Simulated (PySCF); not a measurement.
Gas-phase reaction: 2 InCl2 + ClO ⇌ In2O + 5 Cl

Method: PySCF energies (xtb for GFN2) plus ideal-gas RRHO corrections (1 bar). † marks an energy on the PBE0/def2-TZVP geometry and frequencies; other levels use their own. Open shells (unrestricted): InCl2 (multiplicity 2), ClO (multiplicity 2, electronic degeneracy 4), Cl (multiplicity 2, electronic degeneracy 6); the rest are closed-shell singlets. GFN2 has no spin-polarisation term. Spin-orbit splitting is ignored; it lowers the true energy and changes the entropy of ClO, Cl. B3LYP is the form with VWN-RPA correlation. In: scalar-relativistic def2 core potential, no spin-orbit coupling. InCl2: computed as isolated molecules; such fragments, hydroxides, amides, oligomers or adducts are transient or little studied in the gas. The harmonic model lacks anharmonicity and excited electronic states, which grow with temperature; levels with a mode under 35 cm⁻¹ are left out. Soft modes under 120 cm⁻¹ make the harmonic entropy rough for InCl2, In2O.

ΔH° and ΔS° at 298 K: B3LYP/def2-TZVP† 711 kJ, 291 J/K; BLYP/def2-TZVP† 711 kJ, 291 J/K; GFN2-xTB 726 kJ, 270 J/K; M06-2X/def2-TZVP† 800 kJ, 291 J/K; PBE/def2-SVP 796 kJ, 292 J/K; PBE/def2-TZVP† 816 kJ, 291 J/K.

Problem. With the heat capacities included, give log10 K (1 bar) at 500, 1200, 1600, 2000, 2500 K from B3LYP/def2-TZVP†, BLYP/def2-TZVP†, GFN2-xTB, M06-2X/def2-TZVP†, PBE/def2-SVP, PBE/def2-TZVP†.

Solution. 
| T (K) | B3LYP/def2-TZVP† | BLYP/def2-TZVP† | GFN2-xTB | M06-2X/def2-TZVP† | PBE/def2-SVP | PBE/def2-TZVP† |
|---|---|---|---|---|---|---|
| 500 | -58.9 | -58.9 | -61.7 | -68.2 | -67.8 | -70.0 |
| 1200 | -15.2 | -15.2 | -17.0 | -19.1 | -18.9 | -19.8 |
| 1600 | -7.3 | -7.3 | -8.9 | -10.2 | -10.1 | -10.7 |
| 2000 | -2.5 | -2.5 | -4.1 | -4.8 | -4.7 | -5.3 |
| 2500 | 1.3 | 1.4 | -0.1 | -0.5 | -0.4 | -0.9 |
